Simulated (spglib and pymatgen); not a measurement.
## Mn2B4Mo in Immm

Space group Immm (No. 71); a = 3.021 Å, b = 3.087 Å, c = 12.885 Å, α = 90.00°, β = 90.00°, γ = 90.00°

| atom | site | symmetry | x | y | z |
|---|---|---|---|---|---|
| Mn | 4i | mm2 | 0.0000 | 0.0000 | 0.1865 |
| B | 4i | mm2 | 0.0000 | 0.0000 | 0.3523 |
| B | 4j | mm2 | 0.0000 | 0.5000 | 0.0722 |
| Mo | 2b | mmm | 0.5000 | 0.0000 | 0.0000 |

Problem. Decompose the zone-centre vibrations into irreducible representations and say which are IR or Raman active.

Solution. Point group mmm, 7 atoms in the primitive cell, 21 modes. Γ = 3Ag + 3B2g + 3B3g + 4B1u + 4B2u + 4B3u. Acoustic: B1u + B2u + B3u. IR active: 3B1u + 3B2u + 3B3u. Raman active: 3Ag + 3B2g + 3B3g. Silent: none. (Labels as in phonopy's character tables, standard setting.)

The structure is the DFT-relaxed one (GGA, GGA+U or r2SCAN) of Materials Project entry mp-1078108. By spglib and pymatgen, symprec 0.01 Å.
